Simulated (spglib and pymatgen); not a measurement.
Hf5Re24: cubic, a = 9.7298 Å, b = 9.7298 Å, c = 9.7298 Å, α = 90.00°, β = 90.00°, γ = 90.00°.

Q: Give the spacings of the planes (3 -1 2) and (203) and the angle between them.

A: d(3 -1 2) = 2.600 Å, d(203) = 2.699 Å, angle between normals 27.2°; both lie in the zone [-3 -5 2].

Q: Compute d for (323) and (132) and their interplanar angle.

A: d(323) = 2.074 Å, d(132) = 2.600 Å, angle between normals 31.3°; both lie in the zone [-5 -3 7].

Q: Give the spacings of the planes (332) and (1 3 -1) and the angle between them.

A: d(332) = 2.074 Å, d(1 3 -1) = 2.934 Å, angle between normals 50.0°; both lie in the zone [-9 5 6].

Coordinates from mp-567490 of the Materials Project (computed, not measured). Analysis: spglib and pymatgen, 0.01 Å.
